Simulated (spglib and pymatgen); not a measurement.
Space group P-1 (No. 2); a = 5.1172 Å, b = 5.1787 Å, c = 5.6325 Å, α = 65.46°, β = 89.16°, γ = 60.94°

| atom | site | symmetry | x | y | z |
|---|---|---|---|---|---|
| Ag | 1a | -1 | 0.0000 | 0.0000 | 0.0000 |
| Sn | 1f | -1 | 0.5000 | 0.0000 | 0.5000 |
| F | 2i | 1 | 0.4376 | 0.4386 | 0.2788 |
| F | 2i | 1 | 0.2518 | 0.1650 | 0.7400 |
| F | 2i | 1 | 0.1160 | 0.1417 | 0.2644 |

**Question.** Compute the powder pattern for neutron radiation (λ = 1.5401 Å).

**Answer.** Simulated powder pattern, neutron, λ = 1.5401 Å (kinematic, ideal powder, no thermal factors, coherent scattering alone; the 30 strongest lines at most, above 1 %, up to 2θ = 90°):

```json
[
 {"2θ (°)": "22.18", "I/Imax (%)": "57", "hkl": "(010)"},
 {"2θ (°)": "23.50", "I/Imax (%)": "44", "hkl": "(111)"},
 {"2θ (°)": "23.76", "I/Imax (%)": "44", "hkl": "(-1 0 1)"},
 {"2θ (°)": "30.27", "I/Imax (%)": "24", "hkl": "(101)"},
 {"2θ (°)": "36.03", "I/Imax (%)": "46", "hkl": "(002)"},
 {"2θ (°)": "37.69", "I/Imax (%)": "100", "hkl": "(1 -1 0)"},
 {"2θ (°)": "38.29", "I/Imax (%)": "54", "hkl": "(120)"},
 {"2θ (°)": "39.20", "I/Imax (%)": "65", "hkl": "(211)"},
 {"2θ (°)": "39.92", "I/Imax (%)": "78", "hkl": "(2 1 -1)"},
 {"2θ (°)": "40.15", "I/Imax (%)": "70", "hkl": "(122)"},
 {"2θ (°)": "40.29", "I/Imax (%)": "81", "hkl": "(-1 1 2)"},
 {"2θ (°)": "49.33", "I/Imax (%)": "83", "hkl": "(1 2 -1)"},
 {"2θ (°)": "50.54", "I/Imax (%)": "76", "hkl": "(212)"},
 {"2θ (°)": "51.73", "I/Imax (%)": "31", "hkl": "(2 1 -2)"},
 {"2θ (°)": "52.37", "I/Imax (%)": "39", "hkl": "(123)"},
 {"2θ (°)": "52.77", "I/Imax (%)": "51", "hkl": "(-1 1 3)"},
 {"2θ (°)": "61.58", "I/Imax (%)": "77", "hkl": "(032)"},
 {"2θ (°)": "62.30", "I/Imax (%)": "83", "hkl": "(-3 0 1)"},
 {"2θ (°)": "62.77", "I/Imax (%)": "81", "hkl": "(331)"},
 {"2θ (°)": "64.06", "I/Imax (%)": "43", "hkl": "(1 -1 2)"},
 {"2θ (°)": "67.89", "I/Imax (%)": "39", "hkl": "(2 1 -3)"},
 {"2θ (°)": "68.82", "I/Imax (%)": "39", "hkl": "(124)"},
 {"2θ (°)": "69.41", "I/Imax (%)": "24", "hkl": "(-1 1 4)"},
 {"2θ (°)": "74.77", "I/Imax (%)": "28", "hkl": "(241)"},
 {"2θ (°)": "76.40", "I/Imax (%)": "30", "hkl": "(421)"},
 {"2θ (°)": "76.42", "I/Imax (%)": "58", "hkl": "(004)"},
 {"2θ (°)": "77.20", "I/Imax (%)": "27", "hkl": "(243)"},
 {"2θ (°)": "80.48", "I/Imax (%)": "47", "hkl": "(2 -2 0)"},
 {"2θ (°)": "86.12", "I/Imax (%)": "29", "hkl": "(4 2 -2)"},
 {"2θ (°)": "87.07", "I/Imax (%)": "29", "hkl": "(-2 2 4)"}
]
```

Coordinates from mp-10809 of the Materials Project (computed, not measured). Analysis: spglib and pymatgen, 0.01 Å.
